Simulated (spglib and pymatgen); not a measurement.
```yaml
crystal:
  lattice:
    - [10.14978, 0.00000, 0.00000]
    - [-5.07489, 8.78997, 0.00000]
    - [0.00000, 0.00000, 5.87283]
  atoms:
    - { symbol: Na, position: [0.00000, 0.00000, 0.97591] }
    - { symbol: Na, position: [0.00000, 0.00000, 0.47591] }
    - { symbol: Sm, position: [0.13322, 0.36133, 0.25353] }
    - { symbol: Sm, position: [0.77189, 0.13322, 0.75353] }
    - { symbol: Sm, position: [0.63867, 0.77189, 0.25353] }
    - { symbol: Sm, position: [0.86678, 0.63867, 0.75353] }
    - { symbol: Sm, position: [0.22811, 0.86678, 0.25353] }
    - { symbol: Sm, position: [0.36133, 0.22811, 0.75353] }
    - { symbol: Ge, position: [0.33333, 0.66667, 0.83530] }
    - { symbol: Ge, position: [0.66667, 0.33333, 0.33530] }
    - { symbol: S, position: [0.33333, 0.66667, 0.45834] }
    - { symbol: S, position: [0.66667, 0.33333, 0.95834] }
    - { symbol: S, position: [0.83757, 0.09766, 0.21998] }
    - { symbol: S, position: [0.73991, 0.83757, 0.71998] }
    - { symbol: S, position: [0.90234, 0.73991, 0.21998] }
    - { symbol: S, position: [0.16243, 0.90234, 0.71998] }
    - { symbol: S, position: [0.26009, 0.16243, 0.21998] }
    - { symbol: S, position: [0.09766, 0.26009, 0.71998] }
    - { symbol: S, position: [0.47954, 0.89712, 0.99282] }
    - { symbol: S, position: [0.58242, 0.47954, 0.49282] }
    - { symbol: S, position: [0.10288, 0.58242, 0.99282] }
    - { symbol: S, position: [0.52046, 0.10288, 0.49282] }
    - { symbol: S, position: [0.41758, 0.52046, 0.99282] }
    - { symbol: S, position: [0.89712, 0.41758, 0.49282] }
```

Question: Compute the reciprocal basis b1, b2, b3 (a_i·b_j = 2π δ_ij).

Answer: rows in 1/Å:
```
0.6190  0.3574  0.0000
0.0000  0.7148  0.0000
0.0000  0.0000  1.0699
```

Zone volume 0.4734 Å⁻³.

Question: How many irreducible k-points remain of a Γ-centred 6×6×8 mesh, with time reversal?

Answer: 40 of 288.

Structure: Materials Project mp-1190366, relaxed with DFT. (spglib and pymatgen; tolerance 0.01 Å.)
